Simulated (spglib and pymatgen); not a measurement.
**Al$_{3}$Cu$_{2}$ structure problem**

```yaml
crystal:
  lattice:
    - [4.09195, 0.00000, 0.00000]
    - [-2.04598, 3.54373, 0.00000]
    - [0.00000, 0.00000, 4.99278]
  atoms:
    - { symbol: Al, position: [0.00000, 0.00000, 0.00000] }
    - { symbol: Al, position: [0.33333, 0.66667, 0.34993] }
    - { symbol: Al, position: [0.66667, 0.33333, 0.65007] }
    - { symbol: Cu, position: [0.33333, 0.66667, 0.83951] }
    - { symbol: Cu, position: [0.66667, 0.33333, 0.16049] }
```

**Question.** Write the same structure as an XYZ file.

**Answer.** 
```xyz
5
Lattice="4.0920 0.0000 0.0000 -2.0460 3.5437 0.0000 0.0000 0.0000 4.9928" Properties=species:S:1:pos:R:3 pbc="T T T"
Al     0.0000     0.0000     0.0000
Al     0.0000     2.3625     1.7471
Al     2.0460     1.1812     3.2457
Cu     0.0000     2.3625     4.1915
Cu     2.0460     1.1812     0.8013
```

The structure is the DFT-relaxed one (GGA, GGA+U or r2SCAN) of Materials Project entry mp-10886. By spglib and pymatgen, symprec 0.01 Å.
